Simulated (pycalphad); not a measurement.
Effect of Ta content in Ti-Ta

Source of the numbers: pycalphad with the COST 507 light-alloy database (1999); pressure 1 atm. The database dates from 1999; later assessments differ in places, in temperatures and in the compounds included. Phase fractions are per mole of atoms. Kinetics are ignored, which matters at the lower temperatures.

```
alloy              liquidus (K)  first solid  solidus (K)           phases at 800 K
-----------------  ------------  -----------  -----------  ------------------------
Ti-21.9Ta (at.%)           2194       BCC_A2         2105  HCP_A3 0.71, BCC_A2 0.29
Ti-32.85Ta (at.%)          2316       BCC_A2         2186  HCP_A3 0.54, BCC_A2 0.46
Ti-43.8Ta (at.%)           2446       BCC_A2         2276  BCC_A2 0.63, HCP_A3 0.37
Ti-65.7Ta (at.%)           2748       BCC_A2         2515  BCC_A2 0.96, HCP_A3 0.04
```

BCC_A2 is bcc; HCP_A3 is hcp.
